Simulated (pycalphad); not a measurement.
Source of the numbers: pycalphad with the COST 507 light-alloy database (1999); pressure 1 atm. These are 1990s assessments: newer ones move some temperatures and phases. Phase fractions are per mole of atoms. Kinetics are ignored, which matters at the lower temperatures.

Q: Give the equilibrium state of Mg-4.98Li-0.46Al (at.%) at 425 K.

A: 
```
T = 425.00 K, P = 101325 Pa, N = 1 mol of atoms
G = -15496 J/mol, H = 2797 J/mol, S = 43.04 J/(mol K)  (SER reference)
chemical potentials (J/mol): Mg -14662, Li -29988, Al -29890
phase             fraction      x(Mg)      x(Li)      x(Al)
HCP_A3              0.9924     0.9527     0.0464   0.000949
ALLI                0.0076     0.0171     0.4994     0.4835
```

Database names, with the compositions (at.%) that they take in these runs: ALLI: Li 50 Al 48 Mg 2. HCP_A3 is hcp.
